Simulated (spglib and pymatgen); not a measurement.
```cif
data_Rh2Ti4
_chemical_formula_sum 'Ti4 Rh2'
_space_group_name_H-M_alt 'I4/mmm'
_space_group_IT_number 139
_space_group_name_Hall '-I 4 2'
_cell_length_a 3.05199
_cell_length_b 3.05199
_cell_length_c 9.81594
_cell_angle_alpha 90.000
_cell_angle_beta 90.000
_cell_angle_gamma 90.000
loop_
_atom_site_label
_atom_site_type_symbol
_atom_site_symmetry_multiplicity
_atom_site_Wyckoff_symbol
_atom_site_fract_x
_atom_site_fract_y
_atom_site_fract_z
_atom_site_occupancy
Ti1 Ti 4 e 0.00000 0.00000 0.33842 1
Rh1 Rh 2 a 0.00000 0.00000 0.00000 1
```

### Question
Do the factor-group analysis of the Γ-point phonons.

### Answer
Point group 4/mmm, 3 atoms in the primitive cell, 9 modes. Γ = A1g + Eg + 2A2u + 2Eu. Acoustic: A2u + Eu. IR active: A2u + Eu. Raman active: A1g + Eg. Silent: none. (Labels as in phonopy's character tables, standard setting.)

Coordinates from mp-1018124 of the Materials Project (computed, not measured). Analysis: spglib and pymatgen, 0.01 Å.
